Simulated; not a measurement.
The lowest singlet and triplet of C8H8 (SMILES C=c1ccc(=C)cc1); geometries from B3LYP-D3(BJ)/def2-TZVP, each state relaxed from the structure named, with no frequency check.
Singlet (charge 0, multiplicity 1):
```xyz
16

C     -2.7493    -0.1070     0.4519
C     -1.4203    -0.0553     0.2334
C     -0.5042    -1.0132     0.8342
C      0.8195    -0.9617     0.6166
C      1.4203     0.0553    -0.2334
C      2.7493     0.1070    -0.4519
C      0.5042     1.0132    -0.8342
C     -0.8195     0.9617    -0.6166
H     -3.1864    -0.8671     1.0857
H     -3.4222     0.6100     0.0005
H     -0.9256    -1.7812     1.4718
H      1.4794    -1.6876     1.0765
H      3.1864     0.8671    -1.0857
H      3.4222    -0.6100    -0.0005
H      0.9256     1.7812    -1.4718
H     -1.4794     1.6876    -1.0765
```
Triplet (charge 0, multiplicity 3):
```
atom    x (Å)    y (Å)    z (Å)
----  -------  -------  -------
C     -2.8159  -0.1097   0.4629
C     -1.4033  -0.0547   0.2307
C     -0.5286  -0.9883   0.8187
C      0.8359  -0.9352   0.5944
C      1.4033   0.0547  -0.2307
C      2.8159   0.1097  -0.4629
C      0.5286   0.9883  -0.8187
C     -0.8359   0.9352  -0.5944
H     -3.2437  -0.8724   1.0974
H     -3.4805   0.6104   0.0081
H     -0.9372  -1.7611   1.4582
H      1.4847  -1.6668   1.0600
H      3.2437   0.8724  -1.0974
H      3.4805  -0.6104  -0.0081
H      0.9372   1.7611  -1.4582
H     -1.4847   1.6668  -1.0600
```

```tsv
level	gap E(singlet) − E(triplet), adiabatic (kcal/mol)	cost
R-HF/cc-pVDZ	-12.20	-
R-SVWN5/def2-TZVPP	-38.94	×1
U-PBE/def2-TZVPP	-33.32	×1
R-wB97X-V/def2-TZVPP	-32.53	×3
U-wB97X-V/def2-TZVPP	-32.53	×7
R-wB97M-V/def2-TZVPP	-34.17	×4
U-wB97M-V/def2-TZVPP	-34.17	×8
R-B2PLYP/def2-TZVPP	-33.97	×4
R-MP2/cc-pVDZ	-50.73	-
R-CCSD(T)/cc-pVDZ	-36.27	×6
SA-CASSCF(8,8)/cc-pVDZ	-37.76	-
SC-NEVPT2 on SA-CASSCF(8,8)/cc-pVDZ	-35.35	-
FIC-NEVPT4(SD) on SA-CASSCF(8,8)/cc-pVDZ	-35.37	-
FIC-MRCISD+Q on SA-CASSCF(8,8)/cc-pVDZ	-36.08	-
```

The rows run from -50.73 (R-MP2/cc-pVDZ) to -12.20 kcal/mol (R-HF/cc-pVDZ). In cc-pVDZ the value moves R-HF -12.20, R-MP2 -50.73, R-CCSD(T) -36.27, a shift of -24.06 from R-HF to R-CCSD(T). The 4 R-functionals in def2-TZVPP without D3 or D4 span 6.41, from R-SVWN5 to R-wB97X-V.

A positive gap puts the triplet lower; no zero-point energy. R- takes a restricted singlet. U- takes an unrestricted singlet (broken symmetry where lower, unprojected). The triplet is unrestricted in single-reference levels. Active spaces average the two states.

Frozen-core correlation.

Doubts at one or more of the structures used: a restricted determinant that unrestricted orbitals would lower (R-HF/cc-pVDZ, R-B2PLYP/def2-TZVPP, R-MP2/cc-pVDZ, R-CCSD(T)/cc-pVDZ); a spin-contaminated determinant (R-HF/cc-pVDZ, R-MP2/cc-pVDZ, R-CCSD(T)/cc-pVDZ).

Codes used: unnamed code (Gaussian orbitals). Each number belongs to the level named beside it.

Costs are rough ratios of core time to R-PBE/def2-TZVPP (about 30 s over the structures, on one shared machine); a dash marks a level with no comparable run of its own.

The program is a code for electronic structure.
